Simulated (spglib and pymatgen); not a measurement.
Space group I4/mcm (No. 140); a = b = 6.471 Å, c = 5.240 Å, α = β = γ = 90.00°

```tsv
atom	site	symmetry	x	y	z
Zr	8h	m.2m	0.3356	0.1644	0.0000
Ni	4a	422	0.0000	0.0000	0.2500
```

In the conventional cell, repeated periodically, the Ni atom at (0.0000, 0.0000, 0.2500) of the first cell is replaced by Sc; no atom relaxes.

Problem. Give the symmetry of the changed crystal and its independent sites.

Solution. Tetragonal, point group 422 (order 8, from 16), Pearson symbol tP12. Sites in one of the equivalent settings:

Space group P422 (No. 89); a = 6.471 Å, b = 6.471 Å, c = 5.240 Å, α = 90.00°, β = 90.00°, γ = 90.00°

| atom | site | symmetry | x | y | z |
|---|---|---|---|---|---|
| Zr | 8p | 1 | 0.1644 | 0.3356 | 0.2500 |
| Sc | 1a | 422 | 0.0000 | 0.0000 | 0.0000 |
| Ni | 1b | 422 | 0.0000 | 0.0000 | 0.5000 |
| Ni | 1d | 422 | 0.5000 | 0.5000 | 0.5000 |
| Ni | 1c | 422 | 0.5000 | 0.5000 | 0.0000 |

Structure: Materials Project mp-328, relaxed with DFT. Worked out with spglib and pymatgen to 0.01 Å.
